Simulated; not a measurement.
# Is the response still linear at 0.3 V/Å? 2H-HfCl2 bilayer, AA

The dipole of a slab grows in proportion to a weak field along its normal. Does the weak-field slope carry to a strong field?

How it was computed: unnamed code, plane waves with PAW datasets (the program's set soft_2), PBE-D3(BJ); atoms held at their relaxed places, 18 Å of vacuum, dipole correction, cell area 9.52 Å², 18×18 k-points, smearing 0.05 eV. Without field the slab has a gap of 0.84 eV.

| run | field (V/Å) | dipole (e·Å) |
| --- | --- | --- |
| run 1 | −0.05 | −0.02598 |
| run 2 | 0.00 | 0.00000 |
| run 3 | 0.05 | 0.02598 |
| run 4 | 0.10 | 0.05198 |
| run 5 | 0.30 | ? |

Q: Estimate the withheld value from the rows shown.

A least-squares line through the 4 rows shown has slope 0.519720 and intercept 0.000002; no row lies more than 0.00001 e·Å off it. A perfect conductor with that slope would be 180.95 × 0.51972 / 9.52 = 9.88 Å thick. At 0.30 it gives 0.519720 × 0.30 + 0.000002 = 0.15592 e·Å, beyond the rows fitted. Rounding and scatter of the rows alone allow about ±0.00003 e·Å there.

The run itself gives 0.15789 e·Å: a miss of +0.00197 e·Å. That is 1.3 % of the induced dipole, a small departure from the straight line; meanwhile the gap has gone from 0.84 eV to 0.38 eV.

Caveats: Ions are held, so this is the electronic response. Of the series that stay linear within 1 %, this collection keeps about one in seven, and it keeps all that bend. Spin-orbit coupling is left out, which changes the bands of elements this heavy.

Wall times in the study that this comes from, which may hold more runs than are used here (HfCl2, 6 atoms, cutoff 420 eV), all on 4 threads of Arm Neoverse V2, shared host:

| run | level | k-mesh | runs | wall time |
| --- | --- | --- | --- | --- |
| cell relaxation | PBE-D3(BJ) | 12×12×1 | 1 | 89 s |
| SCF, bands and DOS | PBE-D3(BJ) | 18×18×1 | 2 | 24 to 27 s each |
| SCF and bands | PBE-D3(BJ) | 18×18×1 | 4 | 19 to 21 s each |
| relaxation of atoms | PBE-D3(BJ) | 12×12×1 | 2 | 14 s each |
| SCF and bands | PBE, spin-orbit | 12×12×1 | 2 | 83 to 93 s each |
